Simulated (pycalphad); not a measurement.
Source of the numbers: pycalphad with the COST 507 light-alloy database (1999); pressure 1 atm. These are 1990s assessments: newer ones move some temperatures and phases.

How does the equilibrium phase assembly of Al-2.9Sn (at.%) change on cooling from 827 °C to 107 °C?


| T (°C) | phases above | phases below |
|---|---|---|
| 643.3 | liquid | fcc + liquid |
| 229.2 | fcc + liquid | bct (Sn) + fcc |
Changes were sought between steps of 40 K, so a narrower field can be missed.
